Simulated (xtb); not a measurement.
A run for xtb: GFN2-xTB on C2H6BBr (SMILES CCBBr), a point of a torsion scan.

```
$ xtb mol.xyz --gfn 2 --opt vtight --chrg 0 --uhf 0 --input xcontrol
10

C     -0.80833791     0.70464021    -0.03046425
C     -0.27239674    -0.70991361    -0.18594909
B      1.23145595    -0.67332772     0.34134784
Br     2.15839950     1.09719254     0.09223738
H     -0.60300222     1.12970566     0.96453758
H     -1.89897505     0.68444742    -0.18826019
H     -0.34364150     1.36194087    -0.79317555
H     -0.22454672    -0.88859119    -1.28926041
H     -0.89143254    -1.44055282     0.34331588
H      1.44175201    -1.27627577     1.34740464
$constrain
  force constant=1.0
  dihedral: 1,2,3,4,330.0
$end
```

Program output:

```
[...]
           -------------------------------------------------
          |                Calculation Setup                |
           -------------------------------------------------



           -------------------------------------------------
          |                 G F N 2 - x T B                 |
           -------------------------------------------------

        Reference                      10.1021/acs.jctc.8b01176
      * Hamiltonian:
        H0-scaling (s, p, d)           1.850000    2.230000    2.230000
        zeta-weighting                 0.500000
      * Dispersion:
        s8                             2.700000
        a1                             0.520000
        a2                             5.000000
        s9                             5.000000
      * Repulsion:
        kExp                           1.500000    1.000000
        rExp                           1.000000
      * Coulomb:
        alpha                          2.000000
        third order                    shell-resolved
        anisotropic                    true
        a3                             3.000000
        a5                             4.000000
        cn-shift                       1.200000
        cn-exp                         4.000000
        max-rad                        5.000000


          ...................................................
          :                      SETUP                      :
          :.................................................:
          :  # basis functions                  28          :
          :  # atomic orbitals                  27          :
          :  # shells                           15          :
          :  # electrons                        24          :
          :  max. iterations                   250          :
          :  Hamiltonian                  GFN2-xTB          :
          :  restarted?                      false          :
          :  GBSA solvation                  false          :
          :  PC potential                    false          :
          :  electronic temp.          300.0000000     K    :
          :  accuracy                    1.0000000          :
          :  -> integral cutoff          0.2500000E+02      :
          :  -> integral neglect         0.1000000E-07      :
          :  -> SCF convergence          0.1000000E-05 Eh   :
          :  -> wf. convergence          0.1000000E-03 e    :
          :  Broyden damping             0.4000000          :
          :  net charge                          0          :
          :  unpaired electrons                  0          :
          ...................................................

 iter      E             dE          RMSdq      gap      omega  full diag
   1    -12.5053387 -0.125053E+02  0.708E+00    5.37       0.0  T
   2    -12.5024631  0.287558E-02  0.699E+00    1.24       1.0  T
   3    -12.7401002 -0.237637E+00  0.372E+00    3.61       1.0  T
   4    -12.7733045 -0.332043E-01  0.150E+00    2.93       1.0  T
   5    -12.7642913  0.901321E-02  0.104E+00    3.43       1.0  T
   6    -12.7748753 -0.105841E-01  0.497E-01    3.02       1.0  T
   7    -12.7751037 -0.228356E-03  0.288E-01    2.93       1.0  T
   8    -12.7747564  0.347328E-03  0.311E-01    2.88       1.0  T
   9    -12.7752228 -0.466404E-03  0.146E-01    2.95       1.0  T
  10    -12.7752653 -0.425626E-04  0.667E-02    2.97       1.0  T
  11    -12.7752945 -0.291313E-04  0.116E-02    2.99       2.7  T
  12    -12.7752954 -0.966927E-06  0.284E-03    3.00      11.1  T
  13    -12.7752955 -0.406378E-07  0.145E-03    3.00      21.8  T
  14    -12.7752955 -0.921759E-08  0.946E-04    3.00      33.4  T
  15    -12.7752955 -0.151172E-08  0.198E-04    3.00     159.7  T

   *** convergence criteria satisfied after 15 iterations ***

         #    Occupation            Energy/Eh            Energy/eV
      -------------------------------------------------------------
         1        2.0000           -0.8272356             -22.5102
       ...           ...                  ...                  ...
         6        2.0000           -0.4975813             -13.5399
         7        2.0000           -0.4778404             -13.0027
         8        2.0000           -0.4619277             -12.5697
         9        2.0000           -0.4484931             -12.2041
        10        2.0000           -0.4355810             -11.8528
        11        2.0000           -0.4200809             -11.4310
        12        2.0000           -0.4039422             -10.9918 (HOMO)
        13                         -0.2937791              -7.9941 (LUMO)
        14                         -0.1202634              -3.2725
        15                          0.0295264               0.8035
        16                          0.0324213               0.8822
        17                          0.0465342               1.2663
       ...                                ...                  ...
        27                
[...]
       :::::::::::::::::::::::::::::::::::::::::::::::::::::
         ::                     SUMMARY                     ::
         :::::::::::::::::::::::::::::::::::::::::::::::::::::
         :: total energy             -12.686316114046 Eh    ::
         :: gradient norm              0.000053921106 Eh/a0 ::
         :: HOMO-LUMO gap              3.744448788843 eV    ::
         ::.................................................::
         :: SCC energy               -12.816648623546 Eh    ::
         :: -> isotropic ES            0.028018207592 Eh    ::
         :: -> anisotropic ES          0.000688808686 Eh    ::
         :: -> anisotropic XC         -0.008483804558 Eh    ::
         :: -> dispersion             -0.005174352278 Eh    ::
         :: repulsion energy           0.130330572101 Eh    ::
         :: add. restraining           0.000001937398 Eh    ::
         :: total charge               0.000000000000 e     ::
         :::::::::::::::::::::::::::::::::::::::::::::::::::::

           -------------------------------------------------
          |                Property Printout                |
           -------------------------------------------------

    * Orbital Energies and Occupations

         #    Occupation            Energy/Eh            Energy/eV
      -------------------------------------------------------------
         1        2.0000           -0.8347171             -22.7138
         2        2.0000           -0.6216549             -16.9161
         3        2.0000           -0.5790272             -15.7561
         4        2.0000           -0.5289190             -14.3926
         5        2.0000           -0.5139802             -13.9861
         6        2.0000           -0.5039937             -13.7144
         7        2.0000           -0.4789197             -13.0321
         8        2.0000           -0.4623057             -12.5800
         9        2.0000           -0.4509054             -12.2698
        10        2.0000           -0.4425957             -12.0436
        11        2.0000           -0.4344462             -11.8219
        12        2.0000           -0.4087491             -11.1226 (HOMO)
        13                         -0.2711431              -7.3782 (LUMO)
        14                         -0.0857325              -2.3329
        15                          0.0313024               0.8518
        16                          0.0323829               0.8812
        17                          0.0357176               0.9719
        18                          0.0748909               2.0379
        19                          0.1001145               2.7243
        20                          0.1499700               4.0809
        21                          0.1513938               4.1196
        22                          0.1844038               5.0179
        23                          0.2161862               5.8827
       ...                                ...                  ...
        27                          0.8130682              22.1247
      -------------------------------------------------------------
                  HL-Gap            0.1376060 Eh            3.7444 eV
             Fermi-level           -0.3399461 Eh           -9.2504 eV

     #   Z          covCN         q      C6AA      α(0)
     1   6 C        3.749    -0.097    22.424     6.754
     2   6 C        3.742    -0.136    23.187     6.870
     3   5 B        2.688     0.321    16.817     6.887
     4  35 Br       0.871    -0.186   190.033    22.226
     5   1 H        0.925     0.032     2.557     2.501
     6   1 H        0.925     0.033     2.549     2.497
     7   1 H        0.925     0.045     2.381     2.413
     8   1 H        0.923     0.053     2.277     2.360
     9   1 H        0.924     0.033     2.548     2.496
    10   1 H        0.938    -0.099     5.514     3.671

 Mol. C6AA /au·bohr⁶  :       1411.456352
 Mol. C8AA /au·bohr⁸  :      49267.354868
 Mol. α(0) /au        :         58.675327


Wiberg/Mayer (AO) data.
largest (>0.10) Wiberg bond orders for each atom

 ---------------------------------------------------------------------------
     #   Z sym  total        # sym  WBO       # sym  WBO       # sym  WBO
 ---------------------------------------------------------------------------
     1   6 C    3.996 --     2 C    1.012     5 H    0.989     6 H    0.988
                             7 H    0.986
     2   6 C    3.982 --     3 B    1.065     1 C    1.012     9 H    0.966
                             8 H    0.928
     3   5 B    3.289 --     4 Br   1.164     2 C    1.065    10 H    0.977
     4  35 Br   1.198 --     3 B    1.164
     5   1 H    0.999 --     1 C    0.989
     6   1 H    0.999 --     1 C    0.988
     7   1 H    0.998 --     1 C    0.986
     8   1 H    0.997 --     2 C    0.928
     9   1 H    0.999 --     2 C    0.966
    10   1 H    0.990 --     3 B    0.977
 ---------------------------------------------------------------------------

Topologies differ in total number of bonds
Writing topology from bond orders to xtbtopo.mol

molecular dipole:
                 x           y           z       tot (Debye)
 q only:       -0.445      -0.313      -0.058
   full:       -1.056      -1.055       0.039       3.796
molecular quadrupole (traceless):
                xx          xy          yy          xz          yz          zz
 q only:       -2.591      -1.986       0.756      -0.391       0.188       1.835
  q+dip:       -6.156      -8.739      -0.196       0.543       0.052       6.352
   full:       -6.639      -8.314      -0.123      -0.192       0.720       6.762

           -------------------------------------------------
          |                Geometry Summary                 |
           -------------------------------------------------

      molecular mass/u    :      120.7836721
   center of mass at/Å    :        1.5389843       0.5434569       0.1762577
  moments of inertia/u·Å² :        0.4269572E+02   0.2166164E+03   0.2510948E+03
rotational constants/cm⁻¹ :        0.3948319E+00   0.7782253E-01   0.6713654E-01

 * 9 selected distances

     #   Z          #   Z                                           value/Å
     1   6 C        2   6 C                                       1.5332119
     2   6 C        3   5 B                                       1.5750394
     3   5 B        4  35 Br                                      1.8617214 (max)
     1   6 C        5   1 H                                       1.0884947
     1   6 C        6   1 H                                       1.0879340 (min)
     1   6 C        7   1 H                                       1.0883591
Note: The following floating-point exceptions are signalling: IEEE_UNDERFLOW_FLAG IEEE_DENORMAL
normal termination of xtb
     2   6 C        8   1 H                                       1.0989234
     2   6 C        9   1 H                                       1.0940602
     3   5 B       10   1 H                                       1.1732915

 * 5 distinct bonds (by element types)

   Z      Z             #   av. dist./Å        max./Å        min./Å
   1 H    5 B           1     1.1732915     1.1732915     1.1732915
   1 H    6 C           5     1.0915543     1.0989234     1.0879340
   5 B    6 C           1     1.5750394     1.5750394     1.5750394
   6 C    6 C           1     1.5332119     1.5332119     1.5332119
   5 B   35 Br          1     1.8617214     1.8617214     1.8617214


optimized geometry written to: xtbopt.xyz


           -------------------------------------------------
          | TOTAL ENERGY              -12.686316114046 Eh   |
          | GRADIENT NORM               0.000053921106 Eh/α |
          | HOMO-LUMO GAP               3.744448788843 eV   |
           -------------------------------------------------

------------------------------------------------------------------------
------------------------------------------------------------------------
 total:
 SCF:
 ANC optimizer:
```

The run finished.

Warnings raised: the energy holds the restraint's term.

Cost: roughly 0.08 core-seconds.
